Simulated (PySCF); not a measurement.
Computed shifts of a molecule CH₆O₂Si₂, KT2/pcSseg-1 (PySCF), GIAO, gas phase, atoms alike by connectivity averaged where their shifts nearly agree, in ppm (number of nuclei): ¹³C: 169.8 (1). ²⁹Si: -82.8 (1), -109.3 (1). ¹H: 6.12 (1), 4.68 (1), 4.34 (1), 3.90 (3). References: ¹⁷O against H2O (σ = 330.4 ppm); ¹³C against TMS (σ = 185.1 ppm); ²⁹Si against TMS (σ = 361.9 ppm); ¹H against TMS (σ = 31.47 ppm), references at their B3LYP-D3(BJ)/def2-TZVP geometries, non-relativistic. Geometry optimised at ωB97X-D3(BJ)/def2-SVP. Other conformers were not sampled.

Identify the compound among the candidates.
A. C1O[SiH2][SiH2]O1
B. O=C(O)[SiH2][SiH3]
C. O[Si@@H]1CO[SiH2]1
D. O=C[Si@@H](O)[SiH3]

B, O=C(O)[SiH2][SiH3]
